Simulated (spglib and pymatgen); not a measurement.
# PmBi$_{3}$ in P6₃/mmc

Space group P6₃/mmc (No. 194); a = b = 6.8969 Å, c = 6.0018 Å, α = β = 90.00°, γ = 120.00°

```tsv
atom	site	symmetry	x	y	z
Pm	2d	-6m2	0.6667	0.3333	0.2500
Bi	6h	mm2	0.1749	0.3498	0.2500
```

In the conventional cell, repeated periodically, the Pm atom at (0.6667, 0.3333, 0.2500) of the first cell is removed; no atom relaxes.

### Question
Give the symmetry of the changed crystal and its independent sites.

### Answer
Hexagonal, point group -6m2 (order 12, from 24), Pearson symbol hP7. (No energy is implied.) Sites in one of the equivalent settings:

Space group P-6m2 (No. 187); a = 6.8969 Å, b = 6.8969 Å, c = 6.0018 Å, α = 90.00°, β = 90.00°, γ = 120.00°

```tsv
atom	site	symmetry	x	y	z
Pm	1d	-6m2	0.3333	0.6667	0.5000
Bi	3k	mm2	0.3498	0.1749	0.5000
Bi	3j	mm2	0.1749	0.3498	0.0000
```

Coordinates from mp-1186548 of the Materials Project (computed, not measured). Analysis: spglib and pymatgen, 0.01 Å.
